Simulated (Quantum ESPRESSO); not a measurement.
Field gradients of Ca3AsBr3 from the PAW reconstruction of the field gradient on a scalar-relativistic PBE ground state (a modified build of Quantum ESPRESSO, JTH datasets), 20 Ha, k-mesh 4×4×4 through Γ:

```
Ca3AsBr3
1.0
    5.99179     0.00000     0.00000
    0.00000     5.99179     0.00000
    0.00000     0.00000     5.81382
Ca As Br
3 1 3
Cartesian
  2.99590   0.00000   0.00000
  0.00000   2.99590   0.00000
  0.00000   0.00000   2.90691
  0.00000   0.00000   0.00000
  0.00000   2.99590   2.90691
  2.99590   0.00000   2.90691
  2.99590   2.99590   0.00000
```
The cell was made here from a computed Materials Project entry: strained by -2 % along the cube axis and by +1 % across it, atoms relaxed (PBE without dispersion, pw.x of Quantum ESPRESSO, symmetry kept). The parent is Ca3AsBr3 in Pm-3m; whether this form has been observed was not checked. Stability against distortions was not tested.

Vzz is the sum of three terms, each taken along its main axis: the smooth valence density, the ions (nucleus and frozen core) with the augmentation charges of all other spheres, and the all-electron minus smooth density in the atom's own sphere. The split hangs on the datasets.  Cores are frozen. Against all-electron runs on small test molecules, this scheme's |Vzz| missed by −8 % on As, −5 % on Br. Ca had no test against all-electron runs.

```csv
site,smooth valence density,ions and other spheres,own sphere,Vzz (a.u.)
"Ca1 (atoms 1, 2)",-0.012,0.015,[?],[?]
Ca2 (atom 3),-0.029,0.033,[?],[?]
As (atom 4),-0.028,0.022,[?],[?]
"Br1 (atoms 5, 6)",0.163,-0.193,[?],[?]
Br2 (atom 7),0.150,-0.183,[?],[?]
```

What belongs in the gaps?


- Ca1 (atoms 1, 2), own sphere: -0.373
- Ca1 (atoms 1, 2), Vzz (a.u.): -0.371
- Ca2 (atom 3), own sphere: -0.542
- Ca2 (atom 3), Vzz (a.u.): -0.538
- As (atom 4), own sphere: -0.230
- As (atom 4), Vzz (a.u.): -0.236
- Br1 (atoms 5, 6), own sphere: -1.202
- Br1 (atoms 5, 6), Vzz (a.u.): -1.232
- Br2 (atom 7), own sphere: -1.312
- Br2 (atom 7), Vzz (a.u.): -1.345
